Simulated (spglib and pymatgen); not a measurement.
ZnCdTe₂ in I-42d

```cif
data_Cd4Te8Zn4
_chemical_formula_sum 'Zn4 Cd4 Te8'
_space_group_name_H-M_alt 'I-42d'
_space_group_IT_number 122
_space_group_name_Hall 'I -4 2bw'
_cell_length_a 6.35755
_cell_length_b 6.35755
_cell_length_c 12.57271
_cell_angle_alpha 90.000
_cell_angle_beta 90.000
_cell_angle_gamma 90.000
loop_
_atom_site_label
_atom_site_type_symbol
_atom_site_symmetry_multiplicity
_atom_site_Wyckoff_symbol
_atom_site_fract_x
_atom_site_fract_y
_atom_site_fract_z
_atom_site_occupancy
Zn1 Zn 4 a 0.00000 0.00000 0.00000 1
Cd1 Cd 4 b 0.00000 0.00000 0.50000 1
Te1 Te 8 d 0.25000 0.27407 0.37500 1
```

Task: Decompose the zone-centre vibrations into irreducible representations and say which are IR or Raman active.

Result: Point group -42m, 8 atoms in the primitive cell, 24 modes. Γ = A1 + 2A2 + 3B1 + 4B2 + 7E. Acoustic: B2 + E. IR active: 3B2 + 6E. Raman active: A1 + 3B1 + 3B2 + 6E. Silent: 2A2. (Labels as in phonopy's character tables, standard setting.)

Structure: Materials Project mp-971837, relaxed with DFT. Worked out with spglib and pymatgen to 0.01 Å.
